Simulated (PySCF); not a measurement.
Gas-phase reaction: 2 CF + 2 H + HF = CH3CF3

Computed with PySCF (xtb for GFN2) and rigid-rotor harmonic-oscillator thermochemistry at 1 bar. † marks an energy on the PBE0/def2-TZVP geometry and frequencies; other levels use their own. MP2 and CCSD(T) freeze the core. Open shells (unrestricted): CF (multiplicity 2, electronic degeneracy 4), H (multiplicity 2); the rest are closed-shell singlets. GFN2 has no spin-polarisation term. Spin-orbit splitting is ignored; it lowers the true energy and changes the entropy of CF. B3LYP is the form with VWN-RPA correlation. MP2 isn't extrapolated to the basis-set limit; its ΔH°(298 K) is -1423.2 kJ in def2-SVP and -1415.3 kJ in def2-TZVPP. CCSD(T) isn't extrapolated to the basis-set limit; its ΔH°(298 K) is -1397.0 kJ in def2-SVP and -1384.5 kJ in def2-TZVPP. The harmonic model lacks anharmonicity and excited electronic states, which grow with temperature; levels with a mode under 35 cm⁻¹ are left out. Internal rotation in CH3CF3 is treated as a harmonic vibration of one conformer, which makes the entropy rough.

```tsv
level	ΔE electronic, kJ	ΔH°(298 K), kJ	ΔS°(298 K), J/K	ΔG°(600 K), kJ
B3LYP/def2-TZVP†	-1455	-1381	-543	-1050
BLYP/def2-TZVP†	-1414	-1340	-543	-1009
CCSD(T)/def2-TZVPP†	-1458	-1385	-543	-1054
GFN2-xTB	-1856	-1787	-537	-1460
HF/def2-TZVP†	-1204	-1131	-543	-800
M06-2X/def2-TZVP†	-1497	-1423	-543	-1092
MP2/def2-TZVPP†	-1489	-1415	-543	-1085
PBE/def2-TZVP†	-1483	-1409	-543	-1079
PBE0/def2-QZVP†	-1489	-1416	-543	-1085
```
ΔH° is lowest at GFN2-xTB and highest at HF/def2-TZVP†. No reference value is set beside these.
